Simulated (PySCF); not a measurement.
Gas-phase reaction: 2 CH3SH + C4H8 (cis-2-butene) ⇌ 2 CS + 4 CH4

Energies from PySCF (xtb for GFN2), thermal terms from the rigid-rotor harmonic-oscillator model, ideal gas at 1 bar. † marks an energy on the PBE0/def2-TZVP geometry and frequencies; other levels use their own. MP2 and CCSD(T) freeze the core. 6-31G* has spherical d functions here. All species are closed-shell singlets. MP2 isn't extrapolated to the basis-set limit. CCSD(T) isn't extrapolated to the basis-set limit. Warning, large T1 diagnostic: CS (CCSD(T)/def2-SVP†).

| level | ΔH°(298 K), kJ |
|---|---|
| CCSD(T)/def2-SVP† | 280 |
| GFN2-xTB | 507 |
| HF/6-31G* | 285 |
| HF/def2-TZVP† | 283 |
| MP2/def2-TZVPP† | ___ |
| PBE/def2-TZVP† | ___ |
| PBE0/def2-QZVP† | ___ |
| PBE0/def2-TZVP | ___ |

Problem. What belongs in the gaps?

Solution. 
- MP2/def2-TZVPP†, ΔH°(298 K), kJ: 320
- PBE/def2-TZVP†, ΔH°(298 K), kJ: 355
- PBE0/def2-QZVP†, ΔH°(298 K), kJ: 398
- PBE0/def2-TZVP, ΔH°(298 K), kJ: 393
